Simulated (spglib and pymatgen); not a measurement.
Simulated powder pattern, Co Kα, λ = 1.79026 Å (kinematic, ideal powder, no thermal factors, no anomalous dispersion; the 14 strongest lines at most, above 1 %, up to 2θ = 90°):

| 2θ (°) | I/Imax (%) |
|---|---|
| 30.27 | 100 |
| 35.10 | 22 |
| 36.58 | 28 |
| 37.38 | 18 |
| 42.20 | 17 |
| 52.21 | 10 |
| 55.91 | 20 |
| 56.02 | 11 |
| 57.63 | 9.1 |
| 63.07 | 10 |
| 66.91 | 6.7 |
| 69.30 | 9.2 |
| 69.80 | 7.0 |
| 73.46 | 7.1 |

Question: To which candidate does the pattern belong?
A) AlBrO, Pca2₁ (No. 29), a = 5.5863 Å, b = 8.9047 Å, c = 4.9732 Å, α = β = γ = 90.00°
B) AlPO4, I-4 (No. 82), a = b = 5.0207 Å, c = 7.3782 Å, α = β = γ = 90.00°
C) Na3BrO, Pm-3m (No. 221), a = b = c = 4.5331 Å, α = β = γ = 90.00°
D) YBrO, P4/nmm, origin choice 1 (No. 129), a = b = 3.8409 Å, c = 8.6432 Å, α = β = γ = 90.00°

Answer: A, AlBrO, Pca2₁ (No. 29), a = 5.5863 Å, b = 8.9047 Å, c = 4.9732 Å, α = β = γ = 90.00°

Other candidates: Na3BrO, DFT-relaxed, Materials Project mp-985586; AlPO4, DFT-relaxed, Materials Project mp-7848; YBrO, DFT-relaxed, Materials Project mp-768906.

Coordinates from mp-1214833 of the Materials Project (computed, not measured). By spglib and pymatgen, symprec 0.01 Å.
